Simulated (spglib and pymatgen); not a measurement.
```cif
data_C8Cr12
_chemical_formula_sum 'Cr12 C8'
_space_group_name_H-M_alt 'Cmcm'
_space_group_IT_number 63
_space_group_name_Hall '-C 2c 2'
_cell_length_a 2.81055
_cell_length_b 9.18278
_cell_length_c 6.84214
_cell_angle_alpha 90.000
_cell_angle_beta 90.000
_cell_angle_gamma 90.000
loop_
_atom_site_label
_atom_site_type_symbol
_atom_site_symmetry_multiplicity
_atom_site_Wyckoff_symbol
_atom_site_fract_x
_atom_site_fract_y
_atom_site_fract_z
_atom_site_occupancy
Cr1 Cr 4 c 0.00000 0.59917 0.25000 1
Cr2 Cr 8 f 0.00000 0.14313 0.57050 1
C1 C 4 c 0.00000 0.24417 0.25000 1
C2 C 4 b 0.00000 0.50000 0.00000 1
```

Do the factor-group analysis of the Γ-point phonons.

Point group mmm, 10 atoms in the primitive cell, 30 modes. Γ = 4Ag + 3B1g + B2g + 4B3g + 2Au + 6B1u + 6B2u + 4B3u. Acoustic: B1u + B2u + B3u. IR active: 5B1u + 5B2u + 3B3u. Raman active: 4Ag + 3B1g + B2g + 4B3g. Silent: 2Au. (Labels as in phonopy's character tables, standard setting.)

Structure: Materials Project mp-570112, relaxed with DFT. Analysis: spglib and pymatgen, 0.01 Å.
